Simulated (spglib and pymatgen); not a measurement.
Total pair distribution g(r) of the ideal crystal, all pairs weighted alike, broadened by a Gaussian of σ = 0.08 Å:

(r (Å), g(r)): (1.4, 0.00); (1.5, 0.01); (1.6, 0.13); (1.7, 0.51); (1.8, 0.43); (1.9, 0.56); (2.0, 2.61); (2.1, 3.55); (2.2, 1.21); (2.3, 0.15); (2.4, 0.34); (2.5, 0.79); (2.6, 0.76); (2.7, 0.51); (2.8, 1.66); (2.9, 2.97); (3.0, 1.97); (3.1, 0.60); (3.2, 0.48); (3.3, 0.26); (3.4, 0.17); (3.5, 0.59); (3.6, 1.00); (3.7, 1.15); (3.8, 1.11); (3.9, 1.02); (4.0, 0.88); (4.1, 1.26); (4.2, 0.97); (4.3, 0.78); (4.4, 1.10); (4.5, 1.14); (4.6, 1.14); (4.7, 0.61); (4.8, 0.50); (4.9, 1.27); (5.0, 1.77); (5.1, 1.22); (5.2, 1.02); (5.3, 1.33); (5.4, 1.06); (5.5, 0.80); (5.6, 0.72); (5.7, 1.32); (5.8, 1.40); (5.9, 0.66); (6.0, 0.44)

### Question
To which candidate does the pair distribution belong?
(A) Tb6CoBr10, P-1 (No. 2), a = 7.2998 Å, b = 8.9770 Å, c = 9.1593 Å, α = 108.24°, β = 97.19°, γ = 105.38°
(B) Tb6GaCo2, Immm (No. 71), a = 9.3014 Å, b = 9.6478 Å, c = 9.8925 Å, α = β = γ = 90.00°
(C) Tb2(B2Rh3)3, P6/mmm (No. 191), a = b = 5.5718 Å, c = 8.5262 Å, α = β = 90.00°, γ = 120.00°
(D) Tb(CoB)4, P4₂/nmc, origin choice 1 (No. 137), a = b = 5.0004 Å, c = 6.9782 Å, α = β = γ = 90.00°

### Answer
D, Tb(CoB)4, P4₂/nmc, origin choice 1 (No. 137), a = b = 5.0004 Å, c = 6.9782 Å, α = β = γ = 90.00°

Other candidates: Tb6GaCo2, DFT-relaxed, Materials Project mp-1188624; Tb2(B2Rh3)3, DFT-relaxed, Materials Project mp-1217714; Tb6CoBr10, DFT-relaxed, Materials Project mp-1188309.

The structure is the DFT-relaxed one (GGA, GGA+U or r2SCAN) of Materials Project entry mp-1106036. (spglib and pymatgen; tolerance 0.01 Å.)
